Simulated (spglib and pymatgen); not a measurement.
# Rb2NaInCl6 in Fm-3m

Space group Fm-3m (No. 225); a = 10.6067 Å, b = 10.6067 Å, c = 10.6067 Å, α = 90.00°, β = 90.00°, γ = 90.00°

```
atom  site  symmetry       x       y       z
----  ----  --------  ------  ------  ------
Rb      8c      -43m  0.2500  0.2500  0.2500
Na      4b      m-3m  0.5000  0.5000  0.5000
In      4a      m-3m  0.0000  0.0000  0.0000
Cl     24e      4m.m  0.0000  0.0000  0.2395
```

Task: List all atoms of the conventional cell.

Result: 40 atoms, in fractional coordinates:

```tsv
atom	x	y	z
Rb	0.2500	0.2500	0.2500
Rb	0.2500	0.2500	0.7500
Rb	0.2500	0.7500	0.2500
Rb	0.2500	0.7500	0.7500
Rb	0.7500	0.2500	0.2500
Rb	0.7500	0.2500	0.7500
Rb	0.7500	0.7500	0.2500
Rb	0.7500	0.7500	0.7500
Na	0.0000	0.0000	0.5000
Na	0.0000	0.5000	0.0000
Na	0.5000	0.0000	0.0000
Na	0.5000	0.5000	0.5000
In	0.0000	0.0000	0.0000
In	0.0000	0.5000	0.5000
In	0.5000	0.0000	0.5000
In	0.5000	0.5000	0.0000
Cl	0.0000	0.0000	0.2395
Cl	0.0000	0.0000	0.7605
Cl	0.0000	0.2395	0.0000
Cl	0.0000	0.2605	0.5000
Cl	0.0000	0.5000	0.2605
Cl	0.0000	0.5000	0.7395
Cl	0.0000	0.7395	0.5000
Cl	0.0000	0.7605	0.0000
Cl	0.2395	0.0000	0.0000
Cl	0.2395	0.5000	0.5000
Cl	0.2605	0.0000	0.5000
Cl	0.2605	0.5000	0.0000
Cl	0.5000	0.0000	0.2605
Cl	0.5000	0.0000	0.7395
Cl	0.5000	0.2395	0.5000
Cl	0.5000	0.2605	0.0000
Cl	0.5000	0.5000	0.2395
Cl	0.5000	0.5000	0.7605
Cl	0.5000	0.7395	0.0000
Cl	0.5000	0.7605	0.5000
Cl	0.7395	0.0000	0.5000
Cl	0.7395	0.5000	0.0000
Cl	0.7605	0.0000	0.0000
Cl	0.7605	0.5000	0.5000
```

Structure: Materials Project mp-989547, relaxed with DFT. Worked out with spglib and pymatgen to 0.01 Å.
